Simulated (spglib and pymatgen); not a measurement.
A powder of LiDySn is hexagonal.

Simulated powder pattern, Cu Kα, λ = 1.54184 Å (kinematic, ideal powder, no thermal factors, no anomalous dispersion; the 18 strongest lines at most, above 1 %, up to 2θ = 90°):

| 2θ (°) | I/Imax (%) |
|---|---|
| 21.91 | 26 |
| 25.08 | 41 |
| 31.62 | 5.1 |
| 32.93 | 100 |
| 38.43 | 53 |
| 43.21 | 9.2 |
| 46.45 | 7.7 |
| 49.73 | 8.1 |
| 51.48 | 26 |
| 54.96 | 5.4 |
| 59.19 | 3.6 |
| 61.81 | 6.4 |
| 64.55 | 20 |
| 66.04 | 22 |
| 69.51 | 7.8 |
| 72.81 | 3.7 |
| 82.33 | 4.6 |
| 82.41 | 6.4 |

Q: Index the lines and give the lattice centring and cell parameters.

A: Centring P, a = b = 9.370 Å, c = 7.333 Å, α = β = 90.00°, γ = 120.00°. Lines: 21.91° (2 0 -2 0), 25.08° (2 0 -2 1), 31.62° (2 1 -3 1), 32.93° (2 0 -2 2), 38.43° (2 2 -4 0), 43.21° (2 0 -2 3), 46.45° (4 0 -4 1), 49.73° (0004), 51.48° (4 0 -4 2), 54.96° (2 0 -2 4), 59.19° (4 0 -4 3), 61.81° (4 2 -6 1), 64.55° (2 2 -4 4), 66.04° (4 2 -6 2), 69.51° (6 0 -6 0), 72.81° (4 2 -6 3), 82.33° (4 4 -8 0), 82.41° (2 0 -2 6). The structure behind the pattern has space group P6₃mc (No. 186); the lines alone need not fix it.

Coordinates from mp-1192210 of the Materials Project (computed, not measured). Analysis: spglib and pymatgen, 0.01 Å.
